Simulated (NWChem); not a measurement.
C$_{3}$H$_{8}$Sn; SMILES C=[CH][SnH2][CH3]

```xyz
12

Sn     0.3158    -0.4412     0.0000
C     -1.7723    -0.9587     0.0000
C      0.4947     1.6937     0.0000
C     -0.5593     2.5150     0.0000
H      1.0930    -1.0858    -1.3925
H      1.0930    -1.0858     1.3925
H     -2.2639    -0.5516     0.8949
H     -1.8884    -2.0516     0.0000
H     -2.2639    -0.5516    -0.8949
H      1.4996     2.1349     0.0000
H     -1.5924     2.1474     0.0000
H     -0.4445     3.6062     0.0000
```
Atoms are numbered in this order, from 1.

Computed with NWChem. Medium grid unless said otherwise, to which SCAN and Minnesota functionals are sensitive. The geometry was optimised at PBE0/def2-SVP. Not confirmed as a minimum by frequencies. def2 effective core potentials on Sn; no spin-orbit coupling. Total energies of different functionals are on different scales.

| level | energy (Ha) | highest occupied level (eV) | orbital gap (eV) | dipole (D) |
|---|---|---|---|---|
| B3LYP/def2-SVP | -333.3607 | -7.44 | 7.22 | 0.71 |
| PBE/def2-SVP | -333.1013 | -6.56 | 5.51 | 0.73 |
| revPBE/def2-SVP | -333.2917 | -6.51 | 5.53 | 0.73 |
| TPSS/def2-SVP | -333.2282 | -6.61 | 5.73 | 0.79 |
| PBE0/def2-SVP | -333.1378 | -7.71 | 7.68 | 0.71 |
| MN15/def2-SVP | -332.6293 | -8.36 | 8.98 | 0.72 |
| M05-2X/def2-SVP | -333.1908 | -8.97 | 9.98 | 0.80 |
| Hartree-Fock/def2-SVP | -331.4653 | -10.17 | 13.86 | 0.72 |
| r2SCAN0/def2-SVP | -333.2448 | -7.88 | 7.93 | 0.71 |
| PW91/def2-SVP | -333.3028 | -6.59 | 5.51 | 0.73 |
| M06-L/def2-SVP | -333.4212 | -6.76 | 5.92 | 0.60 |
